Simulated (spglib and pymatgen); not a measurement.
# NaFe$_{3}$(PO$_{4}$)$_{3}$: one structure

Space group C2/c (No. 15); a = 11.7396 Å, b = 12.4575 Å, c = 6.5513 Å, α = 90.00°, β = 114.01°, γ = 90.00°

| atom | site | symmetry | x | y | z |
|---|---|---|---|---|---|
| Na | 4e | 2 | 0.0000 | 0.0194 | 0.7500 |
| Fe | 8f | 1 | 0.2167 | 0.1625 | 0.1218 |
| Fe | 4e | 2 | 0.0000 | 0.2827 | 0.2500 |
| P | 8f | 1 | 0.2272 | 0.1113 | 0.6120 |
| P | 4e | 2 | 0.0000 | 0.6895 | 0.2500 |
| O | 8f | 1 | 0.3907 | 0.1208 | 0.2376 |
| O | 8f | 1 | 0.1344 | 0.3903 | 0.3470 |
| O | 8f | 1 | 0.1483 | 0.1669 | 0.3796 |
| O | 8f | 1 | 0.1661 | 0.0001 | 0.0998 |
| O | 8f | 1 | 0.4615 | 0.2643 | 0.0332 |
| O | 8f | 1 | 0.2881 | 0.3227 | 0.1989 |

### Question
List the spots of the zero-order Laue zone for the beam along [210].

### Answer
one of each Friedel pair, out to 0.67 1/Å (kinematic intensities, thin crystal, no double diffraction; above 0.5 % of the strongest):

```json
[
 {"hkl": "002", "g (1/Å)": "0.334", "d (Å)": "2.992", "I (%)": "46"},
 {"hkl": "2 -4 0", "g (1/Å)": "0.371", "d (Å)": "2.693", "I (%)": "100"},
 {"hkl": "2 -4 -1", "g (1/Å)": "0.375", "d (Å)": "2.668", "I (%)": "4.4"},
 {"hkl": "2 -4 1", "g (1/Å)": "0.437", "d (Å)": "2.287", "I (%)": "1.2"},
 {"hkl": "2 -4 -2", "g (1/Å)": "0.446", "d (Å)": "2.243", "I (%)": "1.4"},
 {"hkl": "2 -4 2", "g (1/Å)": "0.548", "d (Å)": "1.825", "I (%)": "5.6"},
 {"hkl": "2 -4 -3", "g (1/Å)": "0.560", "d (Å)": "1.787", "I (%)": "17"},
 {"hkl": "004", "g (1/Å)": "0.668", "d (Å)": "1.496", "I (%)": "5.7"}
]
```

The structure is the DFT-relaxed one (GGA, GGA+U or r2SCAN) of Materials Project entry mp-556692. By spglib and pymatgen, symprec 0.01 Å.
